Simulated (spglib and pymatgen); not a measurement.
Space group Pm-3m (No. 221); a = b = c = 3.654 Å, α = β = γ = 90.00°

```csv
atom,site,symmetry,x,y,z
Gd,1a,m-3m,0.0000,0.0000,0.0000
Ag,1b,m-3m,0.5000,0.5000,0.5000
```

Decompose the zone-centre vibrations into irreducible representations and say which are IR or Raman active.

Point group m-3m, 2 atoms in the primitive cell, 6 modes. Γ = 2T1u. Acoustic: T1u. IR active: T1u. Raman active: none. Silent: none. (Labels as in phonopy's character tables, standard setting.)

Coordinates from mp-542779 of the Materials Project (computed, not measured). By spglib and pymatgen, symprec 0.01 Å.
